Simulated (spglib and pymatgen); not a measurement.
TmOs$_{2}$ structure problem

A powder of TmOs2 is hexagonal.

Simulated powder pattern, Mo Kα, λ = 0.71073 Å (kinematic, ideal powder, no thermal factors, no anomalous dispersion; the 18 strongest lines at most, above 1 %, up to 2θ = 45°):

```tsv
2θ (°)	I/Imax (%)
15.57	24
16.56	71
18.14	100
18.57	22
18.59	94
20.27	25
20.65	15
27.73	29
28.72	28
29.57	39
30.42	15
31.43	34
33.49	17
35.73	15
36.75	19
36.76	13
43.09	15
43.69	11
```

**Question.** Index the lines and give the lattice centring and cell parameters.

**Answer.** Centring P, a = b = 5.248 Å, c = 8.812 Å, α = β = 90.00°, γ = 120.00°. Lines: 15.57° (1 1 -2 0), 16.56° (1 0 -1 3), 18.14° (1 1 -2 2), 18.57° (0004), 18.59° (2 0 -2 1), 20.27° (2 0 -2 2), 20.65° (1 0 -1 4), 27.73° (2 1 -3 3), 28.72° (3 0 -3 2), 29.57° (2 0 -2 5), 30.42° (2 1 -3 4), 31.43° (2 2 -4 0), 33.49° (2 0 -2 6), 35.73° (3 1 -4 3), 36.75° (2 2 -4 4), 36.76° (4 0 -4 1), 43.09° (4 1 -5 2), 43.69° (4 0 -4 5). The structure behind the pattern has space group P6₃/mmc (No. 194); the lines alone need not fix it.

The structure is the DFT-relaxed one (GGA, GGA+U or r2SCAN) of Materials Project entry mp-1102316. By spglib and pymatgen, symprec 0.01 Å.
